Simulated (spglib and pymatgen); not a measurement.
# Pr3(GeRu)2 structure problem

This cell was written in a non-standard basis with a shifted origin.

```
Pr3(GeRu)2
1.0
   -2.37616     4.27850    -3.05286
   -8.85370    -4.88876    10.93827
   14.44120     5.95197    -2.89865
Ge Pr Ru
8 12 8
Direct
  0.28334   0.55442   0.59512
  0.42198   0.94330   0.23400
  0.83996   0.83218   0.37288
  0.20132   0.94330   0.73400
  0.06110   0.33218   0.87288
  0.70132   0.44330   0.73400
  0.92198   0.44330   0.23400
  0.06220   0.05442   0.09512
  0.94612   0.70588   0.74658
  0.60624   0.88848   0.58074
  0.21394   0.19500   0.38726
  0.71588   0.99812   0.88726
  0.42096   0.18072   0.72142
  0.40742   0.38848   0.08074
  0.51706   0.49812   0.38726
  0.71054   0.69160   0.08074
  0.90936   0.19160   0.58074
  0.41276   0.69500   0.88726
  0.70234   0.20588   0.24658
  0.17718   0.68072   0.22142
  0.03350   0.81216   0.01329
  0.97492   0.75358   0.45471
  0.08980   0.57444   0.95471
  0.76894   0.25358   0.95471
  0.14838   0.63302   0.51329
  0.35436   0.13302   0.01329
  0.82752   0.31216   0.51329
  0.29578   0.07444   0.45471
```

Q: Reduce this cell to its standard setting and name the space group.

A: Orthorhombic, point group mmm, Pearson symbol oP28; the primitive cell holds 28 atoms. Sites, in one of the equivalent choices of origin:

Space group Pbcm (No. 57); a = 5.768 Å, b = 7.982 Å, c = 13.735 Å, α = β = γ = 90.00°

```json
[
 {"atom": "Pr", "site": "8e", "symmetry": "1", "x": "0.3494", "y": "0.4033", "z": "0.0984"},
 {"atom": "Pr", "site": "4d", "symmetry": "..m", "x": "0.1281", "y": "0.7626", "z": "0.2500"},
 {"atom": "Ge", "site": "4d", "symmetry": "..m", "x": "0.3606", "y": "0.1111", "z": "0.2500"},
 {"atom": "Ge", "site": "4c", "symmetry": "2..", "x": "0.1103", "y": "0.7500", "z": "0.0000"},
 {"atom": "Ru", "site": "8e", "symmetry": "1", "x": "0.1470", "y": "0.0293", "z": "0.0896"}
]
```

Coordinates from mp-1193872 of the Materials Project (computed, not measured). Worked out with spglib and pymatgen to 0.01 Å.
